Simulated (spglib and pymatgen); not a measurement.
# Cu3Pd2 structure problem

Space group P4/mmm (No. 123); a = b = 2.9726 Å, c = 14.5961 Å, α = β = γ = 90.00°

| atom | site | symmetry | x | y | z |
|---|---|---|---|---|---|
| Cu | 2h | 4mm | 0.5000 | 0.5000 | 0.0890 |
| Cu | 2h | 4mm | 0.5000 | 0.5000 | 0.2954 |
| Cu | 1d | 4/mmm | 0.5000 | 0.5000 | 0.5000 |
| Cu | 1a | 4/mmm | 0.0000 | 0.0000 | 0.0000 |
| Pd | 2g | 4mm | 0.0000 | 0.0000 | 0.1913 |
| Pd | 2g | 4mm | 0.0000 | 0.0000 | 0.3973 |

Problem. List the spots of the zero-order Laue zone for the beam along [110].

Solution. one of each Friedel pair, out to 0.83 1/Å (kinematic intensities, thin crystal, no double diffraction; above 0.5 % of the strongest):

```
hkl       g (1/Å)  d (Å)  I (%)
--------  -------  -----  -----
004         0.274  3.649    0.6
005         0.343  2.919    5.3
1 -1 0      0.476  2.102    100
008         0.548  1.825    1.2
1 -1 5      0.586  1.706    2.6
1 -1 -5     0.586  1.706    2.6
009         0.617  1.622    6.4
0 0 10      0.685  1.460     45
1 -1 8      0.726  1.378    0.7
1 -1 -8     0.726  1.378    0.7
0 0 11      0.754  1.327    1.6
1 -1 9      0.779  1.284    4.0
1 -1 -9     0.779  1.284    4.0
1 -1 10     0.834  1.199     30
1 -1 -10    0.834  1.199     30
```

Coordinates from mp-1225751 of the Materials Project (computed, not measured). By spglib and pymatgen, symprec 0.01 Å.
